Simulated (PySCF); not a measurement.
BeGe2H6, SMILES [GeH3][Be][GeH3]. Atoms are numbered in the order given.

```xyz
9

Be     0.0000     0.0000     0.0000
Ge     0.0000     0.0000    -2.2090
H      1.4334    -0.0373    -2.8166
H     -0.7490    -1.2227    -2.8166
H     -0.6844     1.2600    -2.8166
Ge     0.0000     0.0000     2.2090
H      1.4334     0.0373     2.8166
H     -0.7490     1.2227     2.8166
H     -0.6844    -1.2600     2.8166
```

Geometry optimised at PBE-D3(BJ)/def2-SVP. The structure was generated by enumeration; whether it is a known compound was not checked.

Two levels are set side by side: PBE/pcSseg-1 (PySCF) and PBE0/pcSseg-1 (PySCF). GIAO shifts against GeH4 (⁷³Ge), TMS (¹H) at the same level; non-relativistic, no solvent, atoms listed together averaged. Differences are taken from unrounded values.

```json
[
 {"quantity": "δ(⁷³Ge) of Ge2, Ge6 (ppm)", "PBE0": "-104.5"},
 {"quantity": "δ(¹H) of H3, H4, H5, H7, H8, H9 (ppm)", "PBE0": "3.46"}
]
```

Problem. What does PBE give, and how far is it from PBE0? (An estimate is asked for; the answer gives what the named calculation found.)

Solution. 
```csv
quantity,PBE,PBE minus PBE0
"δ(⁷³Ge) of Ge2, Ge6 (ppm)",-104.1,0.4
"δ(¹H) of H3, H4, H5, H7, H8, H9 (ppm)",3.50,0.04
```

On these quantities the two levels nearly agree.

Rough cost on one machine, each run with all the roots and properties that it gave: PBE0 against PBE within a factor of 2.
